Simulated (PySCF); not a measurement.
A structure optimised at ωB97X-D3(BJ)/def2-SVP, used in a PySCF frequency run:

```
Si
H 1 1.4949
H 1 1.4949 2 109.33
C 1 1.8735 2 110.89 3 118.07
C 4 1.3385 1 123.09 2 -120.74
H 5 1.0970 4 122.23 1 -179.47
H 5 1.0972 6 116.12 4 179.95
H 4 1.0990 5 118.03 6 -0.17
C 1 1.8735 2 107.27 3 -120.32
C 9 1.3385 1 123.09 2 -1.42
H 10 1.0970 9 122.23 1 -179.47
H 10 1.0972 11 116.12 9 179.95
H 9 1.0990 10 118.03 11 -0.17
```

### Question
Write its SMILES, formula and point group.

### Answer
C=C[SiH2]C=C, C4H8Si, C2

### Question
What are its rotational constants (standard atomic weights)?

### Answer
11.896, 1.8114, 1.7246 GHz
